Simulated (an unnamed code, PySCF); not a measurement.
Precursor series Sc Br-H. Isolated molecules, 0 K electronic values unless said otherwise.

Quantity: redistribution energy (mixed species minus the weighted end members), in kJ/mol.

Level 1: frozen-core CCSD(T)/def2-TZVPP // BP86-D3(BJ)/def2-SVP (unnamed code)
Level 2: B3LYP-D3(BJ)/def2-TZVP // BP86-D3(BJ)/def2-SVP (PySCF)
Level 3: PBE/6-31G* (LANL2DZ on Sc) // BP86-D3(BJ)/def2-SVP (PySCF)
Level 4: HF/STO-3G // BP86-D3(BJ)/def2-SVP (PySCF)

```
species                                level 1  level 2  level 3  level 4
-------------------------------------  -------  -------  -------  -------
1 of 3 Br replaced by H: [Sc(Br)2(H)]    -5.24    -4.71    -3.88     0.26
```
